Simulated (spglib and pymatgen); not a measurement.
**TaTiSe₄ in P2/m**

```cif
data_Se4TaTi
_chemical_formula_sum 'Ti1 Ta1 Se4'
_space_group_name_H-M_alt 'P2/m'
_space_group_IT_number 10
_space_group_name_Hall '-P 2y'
_cell_length_a 6.14007
_cell_length_b 3.53791
_cell_length_c 6.38712
_cell_angle_alpha 90.000
_cell_angle_beta 90.115
_cell_angle_gamma 90.000
loop_
_space_group_symop_operation_xyz
  'x, y, z'
  '-x, -y, -z'
  '-x, y, -z'
  'x, -y, z'
loop_
_atom_site_label
_atom_site_type_symbol
_atom_site_symmetry_multiplicity
_atom_site_Wyckoff_symbol
_atom_site_fract_x
_atom_site_fract_y
_atom_site_fract_z
_atom_site_occupancy
Ti1 Ti 1 e 0.50000 0.50000 0.00000 1
Ta1 Ta 1 a 0.00000 0.00000 0.00000 1
Se1 Se 2 m 0.66499 0.00000 0.24380 1
Se2 Se 2 n 0.16915 0.50000 0.24848 1
```

Q: Do the factor-group analysis of the Γ-point phonons.

A: Point group 2/m, 6 atoms in the primitive cell, 18 modes. Γ = 4Ag + 2Bg + 4Au + 8Bu. Acoustic: Au + 2Bu. IR active: 3Au + 6Bu. Raman active: 4Ag + 2Bg. Silent: none. (Labels as in phonopy's character tables, standard setting.)

The structure is the DFT-relaxed one (GGA, GGA+U or r2SCAN) of Materials Project entry mp-1217829. By spglib and pymatgen, symprec 0.01 Å.
